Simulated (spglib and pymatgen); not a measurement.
Space group I4/mmm (No. 139); a = b = 3.911 Å, c = 13.790 Å, α = β = γ = 90.00°

```csv
atom,site,symmetry,x,y,z
Rb,2a,4/mmm,0.0000,0.0000,0.0000
P,4e,4mm,0.0000,0.0000,0.3413
Rh,4d,-4m2,0.0000,0.5000,0.2500
```

The cell is strained by -3 % along [001]; perpendicular directions and fractional coordinates are kept.

Problem. Which space group has the crystal after this change?

Solution. Tetragonal, point group 4/mmm (order 16, from 16), Pearson symbol tI10. (No energy is implied.) Sites in one of the equivalent settings:

Space group I4/mmm (No. 139); a = 3.9110 Å, b = 3.9110 Å, c = 13.3766 Å, α = 90.00°, β = 90.00°, γ = 90.00°

```json
[
 {"atom": "Rb", "site": "2a", "symmetry": "4/mmm", "x": "0.0000", "y": "0.0000", "z": "0.0000"},
 {"atom": "P", "site": "4e", "symmetry": "4mm", "x": "0.0000", "y": "0.0000", "z": "0.3413"},
 {"atom": "Rh", "site": "4d", "symmetry": "-4m2", "x": "0.0000", "y": "0.5000", "z": "0.2500"}
]
```

Coordinates from mp-1207113 of the Materials Project (computed, not measured). By spglib and pymatgen, symprec 0.01 Å.
